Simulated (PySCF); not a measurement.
**A small calculation by hand: chemical shift, span and skew from a shielding tensor**

Si(H)2(OH)(OEt) (C₂H₈O₂Si), SMILES CCO[SiH2]O. Atoms are numbered in the order given.

```xyz
13

Si     1.0644     0.1098     0.8001
O      2.1703     0.3212    -0.4244
O     -0.4059    -0.4408     0.2579
C     -1.2591     0.3144    -0.5920
C     -2.5740    -0.4157    -0.7526
H      0.9258     1.4618     1.4054
H      1.5051    -0.9246     1.7738
H      2.4786    -0.4793    -0.8654
H     -0.7754     0.4615    -1.5774
H     -1.4283     1.3230    -0.1631
H     -3.2536     0.1457    -1.4125
H     -2.4076    -1.4132    -1.1875
H     -3.0622    -0.5469     0.2251
```

Coordinates come from a r2SCAN-D4/def2-SVP optimisation. One conformer was computed; it need not be the lowest.

GIAO shieldings from B3LYP/pcSseg-1 run with PySCF, non-relativistic, no solvent. The symmetric part of the tensor of Si1 has the principal values 354.1, 365.6, 391.0 ppm. The same nucleus in TMS has σ = 338.7 ppm at this level (PySCF, at its B3LYP-D3(BJ)/def2-TZVP geometry).

### Question
Work out the isotropic shielding, the ²⁹Si shift against TMS, the span and the skew.

### Answer

σ(iso) = (σ11 + σ22 + σ33)/3 = 370.2 ppm. δ = σ(ref) − σ(iso) = 338.7 − (370.2) = -31.5 ppm.
Span Ω = σ33 − σ11 = 36.9 ppm. Skew κ = 3(σ(iso) − σ22)/Ω = 0.38. Tumbling in solution averages the tensor to δ; in a static solid the shielding alone would spread this spin-1/2 line over Ω.
